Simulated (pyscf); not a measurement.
•H₂C–CH₂–F (SMILES [CH2]CF) -> H₃C–CH•–F (SMILES C[CH]F) (hydrogen shift; doublet surface; C–H broken, C–H formed). Structures and frequencies: ωB97X-D3(BJ)/def2-SVP in PySCF. Correlated levels are frozen-core, on RHF or UHF. ΔMP2 is the change of the MP2 total energy from the triple- to the quadruple-zeta basis. Energies in kcal/mol from the reactant's lowest minimum found.

```tsv
level	barrier	reaction energy
PBE/def2-TZVP	37.7	-5.9
B3LYP-D3(BJ)/def2-TZVP	43.0	-4.9
M06-2X/def2-TZVP	44.0	-4.7
HF/def2-TZVP	56.9	-2.7
CCSD/def2-TZVPP	46.7	-3.8
CCSD(T)/def2-TZVPP	44.8	-4.1
CCSD(T)/def2-TZVPP + ΔMP2(QZVPP)	44.5	-4.1
```

Of the functionals in the table, M06-2X is closest to CCSD(T)/def2-TZVPP + ΔMP2(QZVPP) in the barrier (0.5 kcal/mol apart) and PBE least close (6.8 kcal/mol); that level has limits of its own. One saddle was located; it need not be the lowest between these sides. The CCSD(T) − MP2 part came from the unnamed code, without density fitting, on the same reference.
